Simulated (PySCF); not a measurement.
Positional isomers: styrene silyl+vinyl. Isolated molecules, 0 K electronic values unless said otherwise. One relaxed conformer stands for each flexible species; it need not be the lowest. Strings in code marks are SMILES.

All values below come from B3LYP-D3(BJ)/def2-TZVP // B3LYP-D3(BJ)/def2-SVP in PySCF. All candidates: neutral, multiplicity 1. B3LYP has the VWN-RPA correlation part, as in Gaussian. Delta-SCF ions had no search for a lower state. Excitations are Tamm–Dancoff values on a coarser integration grid. The basis has no diffuse functions, so Rydberg states are missing or too high.

| Item | Value |
|---|---|
| brightest of the four lowest singlets (TDA) | 4.57 eV |
| S1 excitation (TDA) | 4.57 eV |
| vertical ionisation energy (Delta-SCF) | 8.12 eV |

Identify which member has these values.
A. `C=C/C=C/c1cccc([SiH3])c1` (C–C–C–C torsion -180°, C–C–C–C torsion 1°)
B. `C=CC(=C)c1cccc([SiH3])c1` (C–C–C–C torsion 171°, C–C–C–C torsion 126°)
C. `C=C/C=C(\[SiH3])c1ccccc1` (C–C–C–C torsion -178°, Si–C–C–C torsion -142°)
D. `C=C/C(=C\[SiH3])c1ccccc1` (C–C–C–C torsion -167°, C–C–C–C torsion -127°)

D, `C=C/C(=C\[SiH3])c1ccccc1` (C–C–C–C torsion -167°, C–C–C–C torsion -127°). The others give `C=C/C=C(\[SiH3])c1ccccc1` (C–C–C–C torsion -178°, Si–C–C–C torsion -142°): 4.46 eV, 4.46 eV, 7.80 eV; `C=CC(=C)c1cccc([SiH3])c1` (C–C–C–C torsion 171°, C–C–C–C torsion 126°): 5.04 eV, 4.76 eV, 8.18 eV; `C=C/C=C/c1cccc([SiH3])c1` (C–C–C–C torsion -180°, C–C–C–C torsion 1°): 4.52 eV, 4.27 eV, 7.65 eV
